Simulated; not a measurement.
# Cs3SeBr (built on the sites of a database entry of K3BrO): following an unstable mode, part 2 of 2

Wanted: the energy along a soft mode of Cs3SeBr (built on the sites of a database entry of K3BrO) and the structure at the end.

DFT PBE, scalar-relativistic, plane waves, norm-conserving pseudopotentials.

So far, highest frequency on the path or at a solved wavevector (cm⁻¹): step 2 (response at finite wavevector) 128. Also lowest frequency on the path (cm⁻¹): step 2 -37.5.

The structure was built from a prototype and need not be the compound's stable phase.

## 6. Relaxation from the frozen mode

Starting from the lowest point found, all atoms and the cell are let go, so that strain and other modes of the same symmetry can join in.

File input.yaml:

```yaml
crystal:
  lattice:
    - [6.8766895431, 0.0, 0.0]
    - [0.0, 6.8766895431, 0.0]
    - [0.0, 0.0, 6.8766895431]
  atoms:
    - { symbol: Cs, position: [0.0, 0.0235950896, 0.4958061215] }
    - { symbol: Cs, position: [0.0, 0.4958061215, 0.0235950896] }
    - { symbol: Cs, position: [0.5, 0.0235950896, 0.0235950896] }
    - { symbol: Br, position: [0.5, 0.4383040246, 0.4383040246] }
    - { symbol: Se, position: [0.0, -0.0099364015, -0.0099364015] }
kpoints:
  mp_grid: { grid: [4, 4, 4] }
hamiltonian:
  xc: pbe
  pseudopotentials: { kind: nc }
scf:
  occupations: { method: fixed }
output:
  forces: true
  stress: true
  eigenvalues: true
relax:
  adjacent_minimum: "off"
  f_tol: 0.002
  max_steps: 120
  cell: { stress_tol: 0.03 }
```

Run with:

```
> dft run input.yaml --threads 8 --pin off --max-ram 14336MiB --backend cpu --events-out ev --progress --plain --runs-dir out
```

Numbers of over 12 decimals in the logs are rounded to 6 here.

What it wrote:

```text
[...]
Crystal: 5 atoms, lattice volume = 325.191 Å³
Basis set: ecut = 1170.089609 eV, 29423 PW (Γ), exchange–correlation on 160×160×160 points (8 copies of the dense FFT grid, shifted against one another)
Bands: 30, of which v1, the nominal top of the filled ones, is band 25 counted from 1 (24 counted from 0)
Symmetry: 4 space group operations
[...]
k-points: 21 of 64 (time reversal used)
[...]
SCF iter   1: F=—  HF=-5747.735367 eV  |F-HF|=—  |Δ(HF+E_count)|=         —  Δρ=3.40e-2  dr2=7.02e0  ethr=3.10e-3  ⟨swp⟩=6.6  Hψ=2567  notcnv=0  defer=44
[...]
SCF iter   9: F=-5745.220633 eV  HF=-5745.220633 eV  |F-HF|=1.75e-9  |Δ(HF+E_count)|=   3.85e-7  Δρ=1.66e-6  dr2=1.81e-8  ethr=2.00e-10  ⟨swp⟩=19.7  Hψ=5303  notcnv=0
SCF 1 converged in 9 iterations: F = -5745.220633 eV  dr2 = 1.81e-8
relax step   1: F+E_penalty+E_count = -5745.22063304 eV  Δ(F+E_penalty+E_count) = +0.000e0 eV  max|allowed force component| = 1.345e-1 eV/Å  Δτ_max = 0.0000 Å  P = +0.002 GPa  Ω = 325.191 Å³  (9 SCF iters, dr2 threshold 1.00e-7 eV, accepted)
Crystal: 5 atoms, lattice volume = 327.500 Å³
Basis set: ecut = 1170.089609 eV, 29675 PW (Γ), exchange–correlation on 160×160×160 points (8 copies of the dense FFT grid, shifted against one another)
[...]
iter 1 solved again at ethr=8.85e-6 eV; its pass at ethr=3.10e-3 eV (dr2=4.42e-3 eV) is discarded
[...]
SCF iter   5: F=-5745.239854 eV  HF=-5745.239854 eV  |F-HF|=2.39e-7  |Δ(HF+E_count)|=   2.25e-8  Δρ=5.88e-6  dr2=2.28e-7  ethr=1.00e-9  ⟨swp⟩=15.4  Hψ=5313  notcnv=0
SCF 2 converged in 5 iterations: F = -5745.239854 eV  dr2 = 2.28e-7
relax step   2: F+E_penalty+E_count = -5745.23985392 eV  Δ(F+E_penalty+E_count) = -1.922e-2 eV  max|allowed force component| = 1.412e-1 eV/Å  Δτ_max = 0.0578 Å  P = -0.051 GPa  Ω = 327.500 Å³  energy of the carried Pulay correction = -1.196e-5 eV  (5 SCF iters, dr2 threshold 5.00e-7 eV, accepted)
Crystal: 5 atoms, lattice volume = 332.448 Å³
Basis set: ecut = 1170.089609 eV, 30247 PW (Γ), exchange–correlation on 160×160×160 points (8 copies of the dense FFT grid, shifted against one another)
[...]
SCF iter   6: F=-5745.302024 eV  HF=-5745.302024 eV  |F-HF|=9.53e-8  |Δ(HF+E_count)|=   1.70e-6  Δρ=4.00e-6  dr2=8.17e-8  ethr=1.00e-9  ⟨swp⟩=18.2  Hψ=5038  notcnv=0
SCF 3 converged in 6 iterations: F = -5745.302024 eV  dr2 = 8.17e-8
relax step   3: F+E_penalty+E_count = -5745.30202403 eV  Δ(F+E_penalty+E_count) = -6.217e-2 eV  max|allowed force component| = 1.324e-1 eV/Å  Δτ_max = 0.1956 Å  P = -0.134 GPa  Ω = 332.448 Å³  energy of the carried Pulay correction = -3.729e-5 eV  (6 SCF iters, dr2 threshold 5.00e-7 eV, accepted)
[... from here on, the SCF cycles and remarks between the steps are left out ...]
relax step   4: F+E_penalty+E_count = -5745.35001292 eV  Δ(F+E_penalty+E_count) = -4.799e-2 eV  max|allowed force component| = 7.162e-2 eV/Å  Δτ_max = 0.1955 Å  P = -0.084 GPa  Ω = 333.687 Å³  energy of the carried Pulay correction = -4.357e-5 eV  (6 SCF iters, dr2 threshold 5.00e-7 eV, accepted)
relax step   5: F+E_penalty+E_count = -5745.37656889 eV  Δ(F+E_penalty+E_count) = -2.656e-2 eV  max|allowed force component| = 4.745e-2 eV/Å  Δτ_max = 0.1916 Å  P = -0.031 GPa  Ω = 334.450 Å³  energy of the carried Pulay correction = -4.742e-5 eV  (6 SCF iters, dr2 threshold 3.21e-7 eV, accepted)
relax step   6: F+E_penalty+E_count = -5745.37794644 eV  Δ(F+E_penalty+E_count) = -1.378e-3 eV  max|allowed force component| = 2.888e-2 eV/Å  Δτ_max = 0.1166 Å  P = +0.005 GPa  Ω = 332.443 Å³  energy of the carried Pulay correction = -3.726e-5 eV  (6 SCF iters, dr2 threshold 1.41e-7 eV, accepted)
relax step   7: F+E_penalty+E_count = -5745.37968950 eV  Δ(F+E_penalty+E_count) = -1.743e-3 eV  max|allowed force component| = 1.092e-2 eV/Å  Δτ_max = 0.0420 Å  P = -0.027 GPa  Ω = 332.860 Å³  energy of the carried Pulay correction = -3.938e-5 eV  (7 SCF iters, dr2 threshold 5.21e-8 eV, accepted)
relax step   8: F+E_penalty+E_count = -5745.37994379 eV  Δ(F+E_penalty+E_count) = -2.543e-4 eV  max|allowed force component| = 1.720e-3 eV/Å  Δτ_max = 0.0160 Å  P = -0.003 GPa  Ω = 332.135 Å³  energy of the carried Pulay correction = -3.570e-5 eV  (6 SCF iters, dr2 threshold 7.45e-9 eV, accepted)
relax step   9: F+E_penalty+E_count = -5745.37999542 eV  Δ(F+E_penalty+E_count) = -5.163e-5 eV  max|allowed force component| = 1.373e-3 eV/Å  Δτ_max = 0.0054 Å  P = +0.003 GPa  Ω = 331.990 Å³  energy of the carried Pulay correction = -3.496e-5 eV  (8 SCF iters, accepted)
relax step  10: F+E_penalty+E_count = -5745.38003181 eV  Δ(F+E_penalty+E_count) = -3.639e-5 eV  max|allowed force component| = 1.916e-3 eV/Å  Δτ_max = 0.0013 Å  P = +0.004 GPa  Ω = 331.925 Å³  energy of the carried Pulay correction = -3.463e-5 eV  (7 SCF iters, accepted)
relax step  11: F+E_penalty+E_count = -5745.38006812 eV  Δ(F+E_penalty+E_count) = -3.631e-5 eV  max|allowed force component| = 1.585e-3 eV/Å  Δτ_max = 0.0037 Å  P = +0.005 GPa  Ω = 331.928 Å³  energy of the carried Pulay correction = -3.464e-5 eV  (8 SCF iters, accepted)
[...]
SCF iter   1: F=—  HF=-5745.380567 eV  |F-HF|=—  |Δ(HF+E_count)|=         —  Δρ=5.17e-5  dr2=5.61e-7  ethr=1.27e-6  ⟨swp⟩=5.0  Hψ=4532  notcnv=0  defer=63
eigensolver tolerance schedule: the retry pair's looser diagonalisation over-reported the residual by 1131.34 of it (diagonalisation noise at 0.87 of the residual, at the tolerance the schedule requests for it); recorded, not acted on — ethr = c·dr2/N_el stays at c = 1.0e-1
[...]
SCF iter   2: F=—  HF=-5745.380504 eV  |F-HF|=—  |Δ(HF+E_count)|=   6.30e-5  Δρ=2.54e-5  dr2=1.17e-7  ethr=1.12e-9  ⟨swp⟩=3.5  Hψ=1555  notcnv=0  defer=63
[...]
SCF iter   5: F=-5745.380504 eV  HF=-5745.380504 eV  |F-HF|=9.09e-13  |Δ(HF+E_count)|=  2.73e-11  Δρ=3.84e-8  dr2=3.91e-12  ethr=1.00e-12  ⟨swp⟩=22.6  Hψ=6117  notcnv=0
SCF 12 converged in 5 iterations: F = -5745.380504 eV  dr2 = 3.91e-12
relax step  12: F+E_penalty+E_count = -5745.38050416 eV  Δ(F+E_penalty+E_count) = -4.360e-4 eV  max|allowed force component| = 1.587e-3 eV/Å  Δτ_max = 0.0000 Å  P = +0.010 GPa  Ω = 331.928 Å³  stress off target by 1.87e-2 GPa  SCF on the basis re-selected at this cell (its energy is not comparable with the rows above)  (5 SCF iters)
basis re-selected at this cell: Δ(F+E_penalty+E_count) = -4.360e-4 eV, ΔP = +0.006 GPa vs the last step (what re-selecting the basis moved, of the pressure what is left beyond the Pulay correction that the steps carried, after the strain that the cell walked since its last selection, with what the two solves' SCF thresholds leave and, on support functions, any second-order correction that the steps lacked; it is no m [...]
SCF converged after 5 iterations
Free energy (F): -5745.380504 eV
[...]
Internal energy: -5745.380504 eV  (E = F + TS)
E sigma→0 (E₀):  -5745.380504 eV
Fermi energy:    2.450487 eV
[...]
--- Forces (eV/Å), atoms counted from 1 ---
  atom   1  Cs    -0.00000000    -0.00158668     0.00075574
  atom   2  Cs    -0.00000000     0.00075574    -0.00158668
  atom   3  Cs     0.00000000     0.00094000     0.00094000
  atom   4  Br    -0.00000000    -0.00050618    -0.00050618
  atom   5  Se     0.00000000     0.00039703     0.00039703
  max |Σ_I F_I| component: 8.84e-8 eV/Å
--- Stress (GPa, compression-positive) ---
        0.006617      -0.000000      -0.000000
       -0.000000       0.012410       0.006264
       -0.000000       0.006264       0.012410
  P = ⅓ Tr σ = 0.0105 GPa (0.105 kbar)
--- Band table (eV; the first three rows and the last of 21) ---
  k-point 0: bands = [... 21 lower, -0.0151, 2.1637, 2.2385, 2.4505, 3.5203, 5.1657, 5.5634, 5.6307, ... 1 higher]
  k-point 1: bands = [... 21 lower, -0.0215, 1.8582, 2.2245, 2.4221, 3.8939, 5.2670, 5.5513, 5.5925, ... 1 higher]
  k-point 2: bands = [... 21 lower, -0.0223, 1.5923, 2.2129, 2.3950, 4.5989, 4.8044, 5.6350, 5.9680, ... 1 higher]
  k-point 20: bands = [... 21 lower, -0.0282, 1.4943, 1.5080, 1.5312, 4.9926, 5.5398, 5.7865, 5.8631, ... 1 higher]
--- Relaxed structure (11 steps of the walk, 11 accepted, 1 SCFs on fresh bases) ---
  F+E_penalty+E_count = -5745.38050416 eV   max|allowed force component| = 1.587e-3 eV/Å   (the final SCF, on the basis selected at the relaxed cell)
  cell:  # Å, volume = 331.9278 Å³
    - [6.841300, 0, 0]
    - [0, 6.970616, 0.266925]
    - [0, 0.266925, 6.970616]
  atoms:
    - { symbol: Cs, position: [0, 0.081777, 0.501440] }
    - { symbol: Cs, position: [0, 0.501440, 0.081777] }
    - { symbol: Cs, position: [0.5, 0.022827, 0.022827] }
    - { symbol: Br, position: [0.5, 0.371348, 0.371348] }
    - { symbol: Se, position: [0, -0.0060293, -0.0060293] }
```

It took 2 min on 8 threads of Arm Neoverse V2, shared host; peak memory 2.8 GiB.

The steps of the relaxation:

```csv
step,energy less that of the first step (eV),largest force component (eV/Å),pressure (GPa),volume (Å³)
1,0.0000,0.1345,0.00,325.19
2,-0.0192,0.1412,-0.05,327.50
3,-0.0814,0.1324,-0.13,332.45
4,-0.1294,0.0716,-0.08,333.69
5,-0.1559,0.0474,-0.03,334.45
6,-0.1573,0.0289,0.00,332.44
7,-0.1591,0.0109,-0.03,332.86
8,-0.1593,0.0017,0.00,332.14
9,-0.1594,0.0014,0.00,331.99
10,-0.1594,0.0019,0.00,331.93
11,-0.1594,0.0016,0.00,331.93
12*,-0.1599,0.0016,0.01,331.93
```

Relaxation steps marked * repeat the geometry before them on a plane-wave basis chosen anew for their cell, so energy and pressure can jump there.

Forces are held to the 4 operations that the run works with; a distortion that breaks them can't arise in this run.

```csv
"conventional cell, symmetrised",before,after,change
a (Å),6.877,6.841,-0.5 %
b (Å),9.725,9.480,-2.5 %
c (Å),9.725,10.235,+5.2 %
volume (Å³/atom),65.04,66.39,+2.1 %
```

The atoms that moved most (Å, as changes of fractional coordinates times the final cell):

```csv
atom,dx,dy,dz,length
Br4,0.000,-0.485,-0.485,0.685
Cs2,0.000,0.055,0.407,0.411
Cs1,0.000,0.407,0.055,0.411
Se5,0.000,0.028,0.028,0.040
Cs3,0.000,-0.006,-0.006,0.008
```

The relaxed structure:

```xyz
5
Lattice="6.8413 0.0000 0.0000 0.0000 6.9706 0.2669 0.0000 0.2669 6.9706" Properties=species:S:1:pos:R:3 pbc="T T T"
Cs    0.0000    0.7039    3.5172
Cs    0.0000    3.5172    0.7039
Cs    3.4207    0.1652    0.1652
Br    3.4207    2.6876    2.6876
Se    0.0000   -0.0436   -0.0436
```

Numbers from this step:

```
pressure          : 0.01048 GPa
gap on the k-mesh : 1.070 eV
volume per atom   : 66.39 Å³
```

The distorted start has space group Amm2; the relaxation ends in Amm2.

## 7. The new phase in its own primitive cell

The relaxed structure is symmetrised, reduced to its primitive cell and relaxed tightly, as its phonons need.

input.yaml, the sections that differ from step 6:

```yaml
crystal:
  lattice:
    - [6.8413004718, 0.0, 0.0]
    - [0.0, 4.7402250297, 5.1177143351]
    - [0.0, -4.7402250297, 5.1177143351]
  atoms:
    - { symbol: Cs, position: [0.0, 0.0817772858, 0.5014402429] }
    - { symbol: Cs, position: [0.0, 0.5014402429, 0.0817772858] }
    - { symbol: Cs, position: [0.5, 0.0228273333, 0.0228273333] }
    - { symbol: Br, position: [0.5, 0.3713483582, 0.3713483582] }
    - { symbol: Se, position: [0.0, 0.9939707035, 0.9939707035] }
relax:
  adjacent_minimum: "off"
  f_tol: 0.001
  max_steps: 60
  cell: { stress_tol: 0.01 }
# kpoints, hamiltonian, scf, output: as in step 6
```

What it wrote:

```text
[...]
Crystal: 5 atoms, lattice volume = 331.928 Å³
Basis set: ecut = 1170.089609 eV, 30197 PW (Γ), exchange–correlation on 160×160×160 points (8 copies of the dense FFT grid, shifted against one another)
Bands: 30, of which v1, the nominal top of the filled ones, is band 25 counted from 1 (24 counted from 0)
Symmetry: 4 space group operations
[...]
cell:  # Å, volume = 332.7278 Å³
    - [6.840909, 0.0, 0.0]
    - [0.0, 4.728556, 5.143003]
    - [0.0, -4.728556, 5.143003]
  atoms:
    - { symbol: Cs, position: [0, 0.080440, 0.501740] }
    - { symbol: Cs, position: [0, 0.501740, 0.080440] }
    - { symbol: Cs, position: [0.5, 0.023981, 0.023981] }
    - { symbol: Br, position: [0.5, 0.370598, 0.370598] }
    - { symbol: Se, position: [0, 0.994605, 0.994605] }
[key lines of the parts left out:]
SCF converged after 6 iterations
Free energy (F): -5745.380614 eV
Fermi energy:    2.438959 eV
P = ⅓ Tr σ = 0.0007 GPa (0.007 kbar)
```

Run time: 83 s. Hardware: 8 threads; peak memory 2.8 GiB.

Relaxation path:

```csv
step,energy less that of the first step (eV),largest force component (eV/Å),pressure (GPa),volume (Å³)
1,0.0000,0.0017,0.01,331.93
2,0.0000,0.0017,0.01,332.12
3,-0.0001,0.0019,0.00,332.93
4,-0.0001,0.0025,0.00,332.94
5,-0.0001,0.0031,0.01,332.37
6,-0.0001,0.0007,0.00,332.79
7,-0.0001,0.0006,0.00,332.73
8*,-0.0001,0.0006,0.00,332.73
```

Relaxation steps marked * repeat the geometry before them on a plane-wave basis chosen anew for their cell, so energy and pressure can jump there. Relaxation step 5 was tried and not accepted.

The run keeps the 4 symmetry operations that it works with, so distortions that break them were not tested.

```csv
"conventional cell, symmetrised",before,after,change
a (Å),6.841,6.841,-0.0 %
b (Å),9.480,9.457,-0.2 %
c (Å),10.235,10.286,+0.5 %
volume (Å³/atom),66.39,66.55,+0.2 %
```

The atoms that moved most (Å, as changes of fractional coordinates times the final cell):

```csv
atom,dx,dy,dz,length
Cs3,0.000,0.000,0.012,0.012
Cs2,0.000,0.008,-0.005,0.009
Cs1,0.000,-0.008,-0.005,0.009
Br4,0.000,0.000,-0.008,0.008
Se5,0.000,0.000,0.007,0.007
```

The relaxed structure:

```
Cs Br Se
1.0
     6.84091    0.00000    0.00000
     0.00000    4.72856    5.14300
     0.00000   -4.72856    5.14300
Cs Br Se
3 1 1
Direct
  0.00000 0.08044 0.50174
  0.00000 0.50174 0.08044
  0.50000 0.02398 0.02398
  0.50000 0.37060 0.37060
  0.00000 0.99461 0.99461
```

Numbers from this step:

| Quantity | Value |
| --- | --- |
| pressure | 6.70e-4 GPa |
| gap on the k-mesh | 1.067 eV |
| volume per atom | 66.55 Å³ |
| direct gap on mesh | 1.067 eV |

The largest force component left is 0.59 meV/Å and the pressure is 0.001 GPa, within the tolerances set. The cell now holds 66.55 Å³/atom.

## 8. Outcome

* unstable mode of the parent: q = (0, 0, 0), 38i cm⁻¹
* depth at the lowest point sampled: 20.2 meV/atom
* largest atomic shift at that point: 0.6 Å
* space group reached (within 0.01 Å): Amm2
* energy gained over the parent (first relaxation, on the mesh of the frozen mode): 52.1 meV/atom
* volume per atom, phase reached: 66.5 Å³
* gap on the k-mesh, phase reached: 1.07 eV

What this shows: Along this mode the structure falls into Amm2, 52.1 meV/atom below the parent. At the parent's cell the well is 20.16 meV/atom deep on the steps tried, with its lowest point at a shift of 0.6 Å. That is the last step tried, so the steps alone don't bracket the bottom of the well. Relaxing atoms and cell changes the gain by +31.97 meV/atom against the lowest step (energies at zero smearing). Most of the total comes from this relaxation. The modes of the phase reached were not computed on this path. Of the 4 patterns followed to their end from this parent, this one reaches the lowest energy. Each path keeps the symmetry of its pattern, so a lower phase may lie along a pattern not tried. Spin-orbit coupling is left out, which can matter for the heavy elements here. The starting cell was built on a prototype and not taken from a measurement, so the phase need not exist.

[Logs are printed without paths, hosts, clocks, repeated set-up lines and the standing remarks that a program may print on its own settings, such as how far it seeks lower states.]

[Hosts, paths, dates, database ids (printed as entryN), source tags and the programs' standing remarks are cut or masked in the printed files.]
